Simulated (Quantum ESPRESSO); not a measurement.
# RbGeF3 (cubic perovskite type): gap and tunnelling decay against the lattice constant, part 3 of 4

Aim: the equilibrium lattice constant of RbGeF3 (cubic perovskite type), and how gap and tunnelling decay along [001] change around it.

Quantum ESPRESSO 7.5; plane-wave DFT, PBE, GBRV ultrasoft pseudopotentials.

So far: The starting structure; Self-consistent run, a = 4.201 Å; Complex bands with pwcond.x, a = 4.201 Å; SCF with pw.x, a = 4.335 Å.

The structure was built from a prototype and need not be the compound's stable phase.

## (5) Complex bands with pwcond.x, a = 4.335 Å

Level of this step: complex band structure by pwcond; plane-wave DFT, PBE, GBRV ultrasoft pseudopotentials (Quantum ESPRESSO).

a1.cbs.in reads:

```
&inputcond
  outdir = './out'
  prefixl = 'a1.scf'
  band_file = 'a1.cbs'
  ikind = 0
  ewind = 4.0
  epsproj = 1e-05
  nz1 = 7
  energy0 = 9.45
  denergy = -0.35
/
3
  0.00000000 0.00000000 1.00000000
  0.50000000 0.00000000 1.00000000
  0.50000000 0.50000000 1.00000000
31
```

Launch:

```
OMP_NUM_THREADS=1 mpirun -n 2 pwcond.x -in a1.cbs.in > a1.cbs.out
```

The program printed:

```text
[banner, memory and clock lines left out]
Program PWCOND v.7.5 starts
[citation notice left out]

[...]
./out/a1.scf.save/

[...]
negative rho (up, down):  7.100E-02 0.000E+00
     Reading collected, re-writing distributed wavefunctions

===== INPUT FILE containing the left lead =====

     GEOMETRY:

     lattice parameter (alat)  =       8.1920  a.u.
     the volume                =     549.7483 (a.u.)^3
     the cross section         =      67.1083 (a.u.)^2
     l of the unit cell        =       1.0000 (alat)
[...]
---  E-Ef =   -0.7000000  k =    0.5000000   0.5000000
---  ie =         30  ik =          3
 Nchannels of the left tip =            1
 Right moving states:
   k1(2pi/a)   k2(2pi/a)   E-Ef (eV)
   0.3130551  -0.0000000  -0.7000000
 Left moving states:
   k1(2pi/a)   k2(2pi/a)   E-Ef (eV)
  -0.3130551  -0.0000000  -0.7000000

---  E-Ef =   -1.0500000  k =    0.5000000   0.5000000
---  ie =         31  ik =          3
 Nchannels of the left tip =            1
 Right moving states:
   k1(2pi/a)   k2(2pi/a)   E-Ef (eV)
   0.2164466  -0.0000000  -1.0500000
 Left moving states:
   k1(2pi/a)   k2(2pi/a)   E-Ef (eV)
  -0.2164466  -0.0000000  -1.0500000

[...]
```

Wall time 2 min (2 MPI ranks of Intel Xeon Platinum 8488C (Sapphire Rapids), shared host); peak memory 0.18 GiB; 4 min of CPU time.

K across = (0, 0) in the cell's reciprocal vectors; values within 0.0025 1/Å of each other count once, columns are sorted by size at each energy, a dash where no further value was kept. Im kz of the slowest decaying states against energy, zero at the highest filled level of the SCF mesh:

| energy (eV) | decay 1 (Å⁻¹) | decay 2 (Å⁻¹) | decay 3 (Å⁻¹) |
| --- | --- | --- | --- |
| -1.05 | 0.28 | 0.642 | 0.823 |
| -0.70 | 0.288 | 0.628 | 0.812 |
| -0.35 | 0.292 | 0.611 | 0.8 |
| 0.00 | 0.291 | 0.593 | 0.785 |
| 0.35 | 0.285 | 0.572 | 0.767 |
| 0.70 | 0.273 | 0.548 | 0.748 |
| 1.05 | 0.255 | 0.522 | 0.725 |
| 1.40 | 0.228 | 0.493 | 0.7 |
| 1.75 | 0.188 | 0.46 | 0.672 |
| 2.10 | 0.118 | 0.422 | 0.639 |
| 2.45 | 0.379 | 0.602 | 0.659 |
| 2.80 | 0.326 | 0.559 | 0.617 |
| 3.15 | 0.255 | 0.508 | 0.569 |
| 3.50 | 0.107 | 0.445 | 0.512 |
| 3.85 | 0.143 | 0.362 | 0.438 |
| 4.20 | 0.186 | 0.234 | 0.314 |
| 4.55 | 0.259 | 0.447 | 0.836 |
| 4.90 | 0.186 | 0.268 | 0.769 |
| 5.25 | 0.24 | 0.695 | 1.3 |
| 5.60 | 0.147 | 0.225 | 0.609 |
| 5.95 | 0.113 | 0.212 | 0.316 |
| 6.30 | 0.131 | 0.158 | 0.306 |
| 6.65 | 0.034 | 0.08 | 0.264 |
| 7.00 | 0.318 | 0.399 | 0.436 |
| 7.35 | 0.054 | 0.352 | 0.431 |
| 7.70 | 0.094 | 0.207 | 0.375 |
| 8.05 | 0.109 | 0.268 | 0.389 |
| 8.40 | 0.111 | 0.291 | 0.397 |
| 8.75 | 0.018 | 0.103 | 0.292 |
| 9.10 | 0.081 | 0.129 | 0.278 |
| 9.45 | 0.021 | 0.144 | 0.248 |

## (6) Ground state, a = 4.469 Å

a2.scf.in reads:

```
&control
  prefix = 'a2.scf'
  outdir = './out'
  pseudo_dir = './pseudo'
  calculation = 'scf'
  tprnfor = .true.
/
&system
  ibrav = 0
  nat = 5
  ntyp = 3
  ecutwfc = 40
  ecutrho = 200
  occupations = 'fixed'
  nbnd = 26
/
&electrons
  conv_thr = 1e-09
  mixing_beta = 0.6
  electron_maxstep = 120
/
ATOMIC_SPECIES
  Rb  85.4678  rb_pbe_v1.uspp.F.UPF
  F   18.9984  f_pbe_v1.4.uspp.F.UPF
  Ge  72.6300  ge_pbe_v1.4.uspp.F.UPF
CELL_PARAMETERS angstrom
  4.46900000000000 0.00000000000000 0.00000000000000
  0.00000000000000 4.46900000000000 0.00000000000000
  0.00000000000000 0.00000000000000 4.46900000000000
ATOMIC_POSITIONS crystal
  Rb  0.000000000000 0.000000000000 0.000000000000
  F   0.500000000000 0.500000000000 0.000000000000
  Ge  0.500000000000 0.500000000000 0.500000000000
  F   0.500000000000 0.000000000000 0.500000000000
  F   0.000000000000 0.500000000000 0.500000000000
K_POINTS automatic
  6 6 6 0 0 0
```

Launch:

```
OMP_NUM_THREADS=1 mpirun -n 2 pw.x -nk 2 -in a2.scf.in > a2.scf.out
```

The program printed:

```text
[banner, memory and clock lines left out]
Program PWSCF v.7.5 starts
[...]
Message from routine setup:
[...]
number of electrons       =        44.00
     number of Kohn-Sham states=           26
     kinetic-energy cutoff     =      40.0000  Ry
     charge density cutoff     =     200.0000  Ry
[...]
number of k points=    20
[...]
Dense  grid:    28671 G-vectors     FFT dimensions: (  40,  40,  40)
[...]
negative rho (up, down):  7.107E-02 0.000E+00
     Starting wfcs are   31 randomized atomic wfcs
[...]
negative rho (up, down):  7.029E-02 0.000E+00
[...]
estimated scf accuracy    <       0.47330273 Ry
[...]
negative rho (up, down):  7.055E-02 0.000E+00
[...]
estimated scf accuracy    <       0.36017608 Ry
[...]
negative rho (up, down):  7.081E-02 0.000E+00
[...]
estimated scf accuracy    <       0.00424579 Ry
[...]
negative rho (up, down):  7.089E-02 0.000E+00
[...]
estimated scf accuracy    <       0.00026242 Ry
[...]
negative rho (up, down):  7.087E-02 0.000E+00
[...]
estimated scf accuracy    <       0.00001190 Ry
[...]
negative rho (up, down):  7.085E-02 0.000E+00
[...]
estimated scf accuracy    <       0.00000074 Ry
[...]
negative rho (up, down):  7.085E-02 0.000E+00
[...]
estimated scf accuracy    <       0.00000010 Ry
[...]
negative rho (up, down):  7.085E-02 0.000E+00
[...]
estimated scf accuracy    <          1.4E-09 Ry
[...]
negative rho (up, down):  7.085E-02 0.000E+00
[...]
highest occupied, lowest unoccupied level (ev):     5.8613    7.8112
!    total energy              =    -413.04300832 Ry
     estimated scf accuracy    <          5.5E-11 Ry
[...]
one-electron contribution =    -245.86858349 Ry
     hartree contribution      =     151.68281470 Ry
     xc contribution           =     -99.44648302 Ry
     ewald contribution        =    -219.41075651 Ry
     convergence has been achieved in   9 iterations
     negative rho (up, down):  7.085E-02 0.000E+00
[...]
Total force =     0.000000     Total SCF correction =     0.000000
[...]
```

It took 10 s on 2 MPI ranks; peak memory 0.24 GiB; 20 s of CPU time.

This step gave:

| Item | Value |
| --- | --- |
| free energy | -5619.7364 eV |
| valence top, on the run's zero | 5.861 eV |
| conduction bottom, on the run's zero | 7.811 eV |
| gap by band count | 1.950 eV |

The run needed 9 iterations to bring the estimated error under 1e-09 Ry.

## (7) Complex band structure, a = 4.469 Å

a2.cbs.in is the input of step 5 with these lines changed:

```diff
@@ -2,4 +2,4 @@
   outdir = './out'
-  prefixl = 'a1.scf'
-  band_file = 'a1.cbs'
+  prefixl = 'a2.scf'
+  band_file = 'a2.cbs'
   ikind = 0
```

Launch:

```
OMP_NUM_THREADS=1 mpirun -n 2 pwcond.x -in a2.cbs.in > a2.cbs.out
```

The program printed:

```text
[banner, memory and clock lines left out]
Program PWCOND v.7.5 starts
[citation notice left out]

[...]
./out/a2.scf.save/

[...]
negative rho (up, down):  7.085E-02 0.000E+00
     Reading collected, re-writing distributed wavefunctions

===== INPUT FILE containing the left lead =====

     GEOMETRY:

     lattice parameter (alat)  =       8.4452  a.u.
     the volume                =     602.3205 (a.u.)^3
     the cross section         =      71.3212 (a.u.)^2
     l of the unit cell        =       1.0000 (alat)
[...]
---  E-Ef =   -0.7000000  k =    0.5000000   0.5000000
---  ie =         30  ik =          3
 Nchannels of the left tip =            1
 Right moving states:
   k1(2pi/a)   k2(2pi/a)   E-Ef (eV)
   0.2832760  -0.0000000  -0.7000000
 Left moving states:
   k1(2pi/a)   k2(2pi/a)   E-Ef (eV)
  -0.2832760  -0.0000000  -0.7000000

---  E-Ef =   -1.0500000  k =    0.5000000   0.5000000
---  ie =         31  ik =          3
 Nchannels of the left tip =            1
 Right moving states:
   k1(2pi/a)   k2(2pi/a)   E-Ef (eV)
   0.1545017  -0.0000000  -1.0500000
 Left moving states:
   k1(2pi/a)   k2(2pi/a)   E-Ef (eV)
  -0.1545018  -0.0000000  -1.0500000

[...]
```

Elapsed: 2.2 min, on 2 MPI ranks; peak memory 0.18 GiB.

K across = (0, 0) in the cell's reciprocal vectors; values within 0.0025 1/Å of each other count once, columns are sorted by size at each energy, a dash where no further value was kept. Table of Im kz of the slowest decaying states by energy, zero at the highest filled level of the SCF mesh:

| energy (eV) | decay 1 (Å⁻¹) | decay 2 (Å⁻¹) | decay 3 (Å⁻¹) |
| --- | --- | --- | --- |
| -1.05 | 0.271 | 0.668 | 0.848 |
| -0.70 | 0.285 | 0.657 | 0.843 |
| -0.35 | 0.292 | 0.645 | 0.836 |
| 0.00 | 0.295 | 0.629 | 0.826 |
| 0.35 | 0.293 | 0.612 | 0.814 |
| 0.70 | 0.286 | 0.591 | 0.8 |
| 1.05 | 0.273 | 0.569 | 0.783 |
| 1.40 | 0.253 | 0.543 | 0.764 |
| 1.75 | 0.224 | 0.515 | 0.742 |
| 2.10 | 0.181 | 0.483 | 0.717 |
| 2.45 | 0.103 | 0.446 | 0.689 |
| 2.80 | 0.403 | 0.658 | 0.712 |
| 3.15 | 0.352 | 0.621 | 0.677 |
| 3.50 | 0.285 | 0.58 | 0.638 |
| 3.85 | 0.169 | 0.53 | 0.595 |
| 4.55 | 0.158 | 0.392 | 0.487 |
| 4.90 | 0.136 | 0.279 | 0.356 |
| 5.25 | 0.104 | 0.321 | 0.829 |
| 5.60 | 0.212 | 0.761 | 1.37 |
| 5.95 | 0.172 | 0.301 | 0.686 |
| 6.30 | 0.231 | 0.35 | 0.599 |
| 6.65 | 0.141 | 0.227 | 0.32 |
| 7.00 | 0.178 | 0.239 | 0.349 |
| 7.35 | 0.297 | 0.409 | 0.443 |
| 7.70 | 0.083 | 0.334 | 0.434 |
| 8.05 | 0.092 | 0.112 | 0.359 |
| 8.40 | 0.122 | 0.235 | 0.375 |
| 8.75 | 0.119 | 0.279 | 0.384 |
| 9.10 | 0.089 | 0.104 | 0.291 |
| 9.45 | 0.07 | 0.147 | 0.284 |

K across = (1/2, 0) in the cell's reciprocal vectors; values within 0.0025 1/Å of each other count once, columns are sorted by size at each energy, a dash where no further value was kept. The Im kz of the slowest decaying states by energy, zero at the highest filled level of the SCF mesh:

| energy (eV) | decay 1 (Å⁻¹) | decay 2 (Å⁻¹) | decay 3 (Å⁻¹) |
| --- | --- | --- | --- |
| -1.05 | 0.106 | 0.849 | 0.852 |
| -0.70 | 0.18 | 0.827 | 0.847 |
| 0.00 | 0.237 | 0.776 | 0.824 |
| 0.35 | 0.247 | 0.746 | 0.806 |
| 1.05 | 0.244 | 0.677 | 0.756 |
| 1.40 | 0.23 | 0.634 | 0.722 |
| 2.10 | 0.173 | 0.504 | 0.619 |
| 2.45 | 0.114 | 0.348 | 0.517 |
| 2.80 | 0.392 | 0.8 | 0.844 |
| 3.50 | 0.559 | 0.705 | 0.785 |
| 3.85 | 0.583 | 0.648 | 0.751 |
| 4.55 | 0.522 | 0.596 | 0.669 |
| 4.90 | 0.453 | 0.531 | 0.588 |
| 5.60 | 0.191 | 0.282 | 0.514 |
| 5.95 | 0.122 | 0.239 | 0.248 |
| 6.30 | 0.134 | 0.288 | 0.341 |
| 7.00 | 0.333 | 0.346 | 0.386 |
| 7.35 | 0.182 | 0.275 | 0.331 |
| 8.05 | 0.103 | 0.335 | 0.506 |
| 8.40 | 0.247 | 0.327 | 0.479 |
| 9.10 | 0.075 | 0.226 | 0.279 |
| 9.45 | 0.022 | 0.127 | 0.251 |

K across = (1/2, 1/2) in the cell's reciprocal vectors; values within 0.0025 1/Å of each other count once, columns are sorted by size at each energy, a dash where no further value was kept. The Im kz of the slowest decaying states by energy, zero at the highest filled level of the SCF mesh:

| energy (eV) | decay 1 (Å⁻¹) | decay 2 (Å⁻¹) | decay 3 (Å⁻¹) |
| --- | --- | --- | --- |
| -1.05 | 0.654 | 0.994 | 1.13 |
| -0.70 | 0.639 | 1.02 | 1.16 |
| -0.35 | 0.619 | 1.04 | 1.13 |
| 0.00 | 0.591 | 1.07 | 1.08 |
| 0.35 | 0.129 | 0.556 | 1.04 |
| 0.70 | 0.155 | 0.511 | 0.993 |
| 1.05 | 0.156 | 0.451 | 0.95 |
| 1.40 | 0.138 | 0.369 | 0.908 |
| 1.75 | 0.091 | 0.235 | 0.866 |
| 2.10 | 0.825 | 1.10 | 1.12 |
| 2.45 | 0.783 | 1.08 | 1.12 |
| 2.80 | 0.17 | 0.741 | 1.06 |
| 3.15 | 0.306 | 0.697 | 1.04 |
| 3.50 | 0.375 | 0.652 | 1.02 |
| 3.85 | 0.418 | 0.604 | 0.999 |
| 4.55 | 0.465 | 0.497 | 0.948 |
| 4.90 | 0.433 | 0.474 | 0.921 |
| 5.25 | 0.079 | 0.359 | 0.477 |
| 5.60 | 0.131 | 0.263 | 0.472 |
| 5.95 | 0.097 | 0.148 | 0.459 |
| 6.30 | 0.137 | 0.436 | 0.79 |
| 6.65 | 0.078 | 0.399 | 0.751 |
| 7.00 | 0.335 | 0.708 | 0.828 |
| 7.35 | 0.2 | 0.661 | 0.783 |
| 7.70 | 0.609 | 0.733 | 0.86 |
| 8.05 | 0.069 | 0.078 | 0.558 |
| 8.40 | 0.092 | 0.275 | 0.322 |
| 8.75 | 0.138 | 0.398 | 0.455 |
| 9.10 | 0.059 | 0.458 | 0.487 |
| 9.45 | 0.355 | 0.681 | 0.716 |

## (8) Ground state, a = 4.604 Å

a3.scf.in is the input of step 6 with these lines changed:

```diff
@@ -1,3 +1,3 @@
 &control
-  prefix = 'a2.scf'
+  prefix = 'a3.scf'
   outdir = './out'
@@ -26,5 +26,5 @@
 CELL_PARAMETERS angstrom
-  4.46900000000000 0.00000000000000 0.00000000000000
-  0.00000000000000 4.46900000000000 0.00000000000000
-  0.00000000000000 0.00000000000000 4.46900000000000
+  4.60400000000000 0.00000000000000 0.00000000000000
+  0.00000000000000 4.60400000000000 0.00000000000000
+  0.00000000000000 0.00000000000000 4.60400000000000
 ATOMIC_POSITIONS crystal
```

Launch:

```
OMP_NUM_THREADS=1 mpirun -n 2 pw.x -nk 2 -in a3.scf.in > a3.scf.out
```

The program printed:

```text
[banner, memory and clock lines left out]
Program PWSCF v.7.5 starts
[...]
Message from routine setup:
[...]
number of electrons       =        44.00
     number of Kohn-Sham states=           26
     kinetic-energy cutoff     =      40.0000  Ry
     charge density cutoff     =     200.0000  Ry
[...]
number of k points=    20
[...]
Dense  grid:    31439 G-vectors     FFT dimensions: (  40,  40,  40)
[...]
negative rho (up, down):  7.034E-02 0.000E+00
     Starting wfcs are   31 randomized atomic wfcs
[...]
negative rho (up, down):  6.955E-02 0.000E+00
[...]
estimated scf accuracy    <       0.53230934 Ry
[...]
negative rho (up, down):  6.979E-02 0.000E+00
[...]
estimated scf accuracy    <       0.45085704 Ry
[...]
negative rho (up, down):  7.005E-02 0.000E+00
[...]
estimated scf accuracy    <       0.00598447 Ry
[...]
negative rho (up, down):  7.013E-02 0.000E+00
[...]
estimated scf accuracy    <       0.00029472 Ry
[...]
negative rho (up, down):  7.013E-02 0.000E+00
[...]
estimated scf accuracy    <       0.00001726 Ry
[...]
negative rho (up, down):  7.011E-02 0.000E+00
[...]
estimated scf accuracy    <       0.00000102 Ry
[...]
negative rho (up, down):  7.011E-02 0.000E+00
[...]
estimated scf accuracy    <       0.00000005 Ry
[...]
negative rho (up, down):  7.011E-02 0.000E+00
[...]
estimated scf accuracy    <          5.7E-09 Ry
[...]
negative rho (up, down):  7.011E-02 0.000E+00
[...]
estimated scf accuracy    <          1.4E-09 Ry
[...]
negative rho (up, down):  7.011E-02 0.000E+00
[...]
highest occupied, lowest unoccupied level (ev):     4.3585    6.6673
!    total energy              =    -413.03772804 Ry
     estimated scf accuracy    <          8.7E-12 Ry
[...]
one-electron contribution =    -256.19850174 Ry
     hartree contribution      =     155.46627925 Ry
     xc contribution           =     -99.32838328 Ry
     ewald contribution        =    -212.97712226 Ry
     convergence has been achieved in  10 iterations
     negative rho (up, down):  7.011E-02 0.000E+00
[...]
Total force =     0.000000     Total SCF correction =     0.000000
[...]
```

Wall time 11 s (2 MPI ranks); peak memory 0.27 GiB.

This step gave:

* free energy: -5619.6646 eV
* valence top, on the run's zero: 4.359 eV
* conduction bottom, on the run's zero: 6.667 eV
* gap by band count: 2.309 eV

## (9) Complex band structure, a = 4.604 Å

a3.cbs.in is the input of step 7 with these lines changed:

```diff
@@ -2,4 +2,4 @@
   outdir = './out'
-  prefixl = 'a2.scf'
-  band_file = 'a2.cbs'
+  prefixl = 'a3.scf'
+  band_file = 'a3.cbs'
   ikind = 0
```

Launch:

```
OMP_NUM_THREADS=1 mpirun -n 2 pwcond.x -in a3.cbs.in > a3.cbs.out
```

The program printed:

```text
[banner, memory and clock lines left out]
Program PWCOND v.7.5 starts
[citation notice left out]

[...]
./out/a3.scf.save/

[...]
negative rho (up, down):  7.011E-02 0.000E+00
     Reading collected, re-writing distributed wavefunctions

===== INPUT FILE containing the left lead =====

     GEOMETRY:

     lattice parameter (alat)  =       8.7003  a.u.
     the volume                =     658.5709 (a.u.)^3
     the cross section         =      75.6952 (a.u.)^2
     l of the unit cell        =       1.0000 (alat)
[...]
-0.4323485   0.0000000   9.1000000
[... further energies and points left out ...]
---  E-Ef =   -0.7000000  k =    0.5000000   0.5000000
---  ie =         30  ik =          3
 Nchannels of the left tip =            1
 Right moving states:
   k1(2pi/a)   k2(2pi/a)   E-Ef (eV)
   0.2490053  -0.0000000  -0.7000000
 Left moving states:
   k1(2pi/a)   k2(2pi/a)   E-Ef (eV)
  -0.2490053  -0.0000000  -0.7000000

---  E-Ef =   -1.0500000  k =    0.5000000   0.5000000
---  ie =         31  ik =          3
 Nchannels of the left tip =            0
 Right moving states:
   k1(2pi/a)   k2(2pi/a)   E-Ef (eV)
 Left moving states:
   k1(2pi/a)   k2(2pi/a)   E-Ef (eV)

[...]
```

Run time: 2.6 min. Hardware: 2 MPI ranks; peak memory 0.19 GiB.

Numbers from this step:

* peak of the smallest κ at (1/2, 0): 0.256 Å⁻¹

K across = (0, 0) in the cell's reciprocal vectors; values within 0.0025 1/Å of each other count once, columns are sorted by size at each energy, a dash where no further value was kept. Im kz of the slowest decaying states against energy, zero at the highest filled level of the SCF mesh:

| energy (eV) | decay 1 (Å⁻¹) | decay 2 (Å⁻¹) | decay 3 (Å⁻¹) |
| --- | --- | --- | --- |
| -1.05 | 0.257 | 0.681 | 0.854 |
| -0.70 | 0.277 | 0.676 | 0.857 |
| -0.35 | 0.289 | 0.668 | 0.856 |
| 0.00 | 0.296 | 0.656 | 0.852 |
| 0.35 | 0.298 | 0.642 | 0.845 |
| 0.70 | 0.294 | 0.625 | 0.835 |
| 1.05 | 0.285 | 0.605 | 0.823 |
| 1.40 | 0.27 | 0.583 | 0.808 |
| 1.75 | 0.247 | 0.557 | 0.791 |
| 2.10 | 0.214 | 0.529 | 0.771 |
| 2.45 | 0.163 | 0.497 | 0.749 |
| 2.80 | 0.053 | 0.46 | 0.724 |
| 3.15 | 0.417 | 0.695 | 0.75 |
| 3.50 | 0.366 | 0.663 | 0.719 |
| 3.85 | 0.3 | 0.626 | 0.685 |
| 4.20 | 0.188 | 0.583 | 0.648 |
| 4.55 | 0.137 | 0.532 | 0.58 |
| 4.90 | 0.147 | 0.425 | 0.47 |
| 5.25 | 0.075 | 0.103 | 0.389 |
| 5.60 | 0.267 | 0.47 | 0.864 |
| 5.95 | 0.238 | 0.436 | 0.8 |
| 6.30 | 0.307 | 0.425 | 0.73 |
| 6.65 | 0.106 | 0.321 | 0.433 |
| 7.00 | 0.146 | 0.27 | 0.304 |
| 7.35 | 0.219 | 0.255 | 0.342 |
| 7.70 | 0.06 | 0.154 | 0.252 |
| 8.05 | 0.121 | 0.312 | 0.416 |
| 8.40 | 0.138 | 0.339 | 0.435 |
| 8.75 | 0.139 | 0.205 | 0.357 |
| 9.10 | 0.128 | 0.268 | 0.367 |
| 9.45 | 0.1 | 0.132 | 0.288 |

(Continued in part 4 of 4.)

[Logs are printed without paths, hosts, clocks, repeated set-up lines and the standing remarks that a program may print on its own settings, such as how far it seeks lower states.]

[Hosts, paths, dates, database ids (printed as entryN), source tags and the programs' standing remarks are cut or masked in the printed files.]

[Maps of the electrostatic potential energy from the unnamed code leave out the sawtooth potential of an applied field or a dipole correction, so their vacuum need not be flat; planar profiles and work functions include it.]
